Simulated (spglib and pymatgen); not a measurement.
CsInI₄ in P2₁/c

```cif
data_Cs4I16In4
_chemical_formula_sum 'Cs4 In4 I16'
_space_group_name_H-M_alt 'P21/c'
_space_group_IT_number 14
_space_group_name_Hall '-P 2ybc'
_cell_length_a 7.49614
_cell_length_b 19.02883
_cell_length_c 8.68074
_cell_angle_alpha 90.000
_cell_angle_beta 106.091
_cell_angle_gamma 90.000
loop_
_atom_site_label
_atom_site_type_symbol
_atom_site_symmetry_multiplicity
_atom_site_Wyckoff_symbol
_atom_site_fract_x
_atom_site_fract_y
_atom_site_fract_z
_atom_site_occupancy
Cs1 Cs 4 e 0.18664 0.87043 0.29133 1
In1 In 4 e 0.19272 0.12845 0.29600 1
I1 I 4 e 0.37248 0.25400 0.35912 1
I2 I 4 e 0.27366 0.44937 0.07418 1
I3 I 4 e 0.18185 0.65750 0.29489 1
I4 I 4 e 0.27470 0.04891 0.06294 1
```

Task: Decompose the zone-centre vibrations into irreducible representations and say which are IR or Raman active.

Result: Point group 2/m, 24 atoms in the primitive cell, 72 modes. Γ = 18Ag + 18Bg + 18Au + 18Bu. Acoustic: Au + 2Bu. IR active: 17Au + 16Bu. Raman active: 18Ag + 18Bg. Silent: none. (Labels as in phonopy's character tables, standard setting.)

Task: State what symmetry allows for the dielectric, piezoelectric and elastic tensors.

Result: 
- Point group = 2/m
- Centre of inversion = yes
- Chiral (Sohncke) group = no
- Spontaneous polarisation = forbidden
- Dielectric tensor = 4 independent; non-zero ε11, ε22, ε33, ε13
- Piezoelectric tensor = all zero
- Elastic tensor = 13 independent; non-zero C11, C12, C13, C15, C22, C23, C25, C33, C35, C44, C46, C55, C66

(Cartesian frame: b along y, a along x; Voigt indices.)

Coordinates from mp-607987 of the Materials Project (computed, not measured). (spglib and pymatgen; tolerance 0.01 Å.)
